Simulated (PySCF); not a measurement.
Gas-phase reaction: 3 H2SiO + 4 SiH4 + C3H6 (propylene) = i-Si4H10 + 3 H3SiOCH3

Computed with PySCF and rigid-rotor harmonic-oscillator thermochemistry at 1 bar. † marks an energy on the PBE0/def2-TZVP geometry and frequencies; other levels use their own. 6-31G* has spherical d functions here. All species are closed-shell singlets. B3LYP is the form with VWN-RPA correlation. H2SiO: computed as isolated molecules; such fragments, hydroxides, amides, oligomers or adducts are transient or little studied in the gas. The harmonic model lacks anharmonicity and excited electronic states, which grow with temperature; levels with a mode under 35 cm⁻¹ are left out. Internal rotation in C3H6 (propylene), i-Si4H10, H3SiOCH3 is treated as a harmonic vibration of one conformer, which makes the entropy rough.

```
level               ΔE electronic, kJ  ΔH°(298 K), kJ  ΔS°(298 K), J/K  ΔG°(600 K), kJ
------------------  -----------------  --------------  ---------------  --------------
B3LYP/6-31G*                     -509            -450             -490            -159
B3LYP/def2-TZVP†                 -448            -390             -484            -103
HF/6-31G*                        -575            -514             -492            -222
HF/def2-TZVP†                    -525            -467             -484            -180
M06-2X/def2-TZVP†                -560            -503             -484            -216
PBE0/def2-SVP†                   -628            -570             -484            -284
PBE0/def2-TZVP                   -565            -508             -484            -221
LDA/def2-TZVP†                   -636            -578             -484            -291
ωB97M-V/def2-TZVP†               -517            -459             -484            -173
ωB97X-V/def2-TZVP†               -562            -504             -484            -217
```
ΔH° is lowest at LDA/def2-TZVP† and highest at B3LYP/def2-TZVP†. No reference value is set beside these.
